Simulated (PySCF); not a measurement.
Gas-phase reaction: i-Si4H10 = 2 SiH4 + 2 SiH

Energies from PySCF, thermal terms from the rigid-rotor harmonic-oscillator model, ideal gas at 1 bar. † marks an energy on the PBE0/def2-TZVP geometry and frequencies; other levels use their own. CCSD(T) freezes the core. Open shells (unrestricted): SiH (multiplicity 2, electronic degeneracy 4); the rest are closed-shell singlets. Spin-orbit splitting is ignored; it lowers the true energy and changes the entropy of SiH. CCSD(T) isn't extrapolated to the basis-set limit. The harmonic model lacks anharmonicity and excited electronic states, which grow with temperature; levels with a mode under 35 cm⁻¹ are left out. Internal rotation in i-Si4H10 is treated as a harmonic vibration of one conformer, which makes the entropy rough.

ΔH° and ΔS° at 298 K: CCSD(T)/def2-SVP† 604 kJ, 397 J/K; M06-2X/def2-TZVP† 648 kJ, 397 J/K; PBE/def2-SVP 680 kJ, 397 J/K; PBE0/def2-TZVP 680 kJ, 397 J/K; LDA/def2-TZVP† 784 kJ, 397 J/K.

Question: With the heat capacities included, give log10 K (1 bar) at 600, 800, 1000, 1400, 2500 K from CCSD(T)/def2-SVP†, M06-2X/def2-TZVP†, PBE/def2-SVP, PBE0/def2-TZVP, LDA/def2-TZVP†.

Answer: 
| T (K) | CCSD(T)/def2-SVP† | M06-2X/def2-TZVP† | PBE/def2-SVP | PBE0/def2-TZVP | LDA/def2-TZVP† |
|---|---|---|---|---|---|
| 600 | -32.0 | -35.9 | -38.6 | -38.6 | -47.7 |
| 800 | -19.1 | -22.0 | -24.1 | -24.1 | -30.9 |
| 1000 | -11.5 | -13.8 | -15.5 | -15.5 | -20.9 |
| 1400 | -2.9 | -4.6 | -5.8 | -5.8 | -9.6 |
| 2500 | 6.1 | 5.1 | 4.4 | 4.5 | 2.3 |
